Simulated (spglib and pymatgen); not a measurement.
Simulated powder pattern, Co Kα, λ = 1.79026 Å (kinematic, ideal powder, no thermal factors, no anomalous dispersion; the 14 strongest lines at most, above 1 %, up to 2θ = 90°):

```json
[
 {"2θ (°)": "8.22", "I/Imax (%)": "33"},
 {"2θ (°)": "16.49", "I/Imax (%)": "15"},
 {"2θ (°)": "28.94", "I/Imax (%)": "45"},
 {"2θ (°)": "28.98", "I/Imax (%)": "45"},
 {"2θ (°)": "29.17", "I/Imax (%)": "85"},
 {"2θ (°)": "35.76", "I/Imax (%)": "18"},
 {"2θ (°)": "38.51", "I/Imax (%)": "33"},
 {"2θ (°)": "38.54", "I/Imax (%)": "33"},
 {"2θ (°)": "41.42", "I/Imax (%)": "100"},
 {"2θ (°)": "42.02", "I/Imax (%)": "27"},
 {"2θ (°)": "51.44", "I/Imax (%)": "17"},
 {"2θ (°)": "51.49", "I/Imax (%)": "17"},
 {"2θ (°)": "60.48", "I/Imax (%)": "33"},
 {"2θ (°)": "67.69", "I/Imax (%)": "19"}
]
```

To which candidate does the pattern belong?
(A) RbMgCl3, P6₃/mmc (No. 194), a = b = 7.0954 Å, c = 11.8695 Å, α = β = 90.00°, γ = 120.00°
(B) Rb3CuO2, P2₁/c (No. 14), a = 6.7278 Å, b = 9.6728 Å, c = 9.4091 Å, α = γ = 90.00°, β = 111.95°
(C) RbCuCl3, C2/c (No. 15), a = 12.2140 Å, b = 6.9929 Å, c = 12.5654 Å, α = γ = 90.00°, β = 90.62°
(D) Rb3Cu2Cl7, Ccce, origin choice 1 (No. 68), a = 7.1544 Å, b = 24.9639 Å, c = 7.1639 Å, α = β = γ = 90.00°

D, Rb3Cu2Cl7, Ccce, origin choice 1 (No. 68), a = 7.1544 Å, b = 24.9639 Å, c = 7.1639 Å, α = β = γ = 90.00°

Other candidates: RbMgCl3, DFT-relaxed, Materials Project mp-27208; Rb3CuO2, DFT-relaxed, Materials Project mp-28568; RbCuCl3, DFT-relaxed, Materials Project mp-568857.

Structure: Materials Project mp-27804, relaxed with DFT. (spglib and pymatgen; tolerance 0.01 Å.)
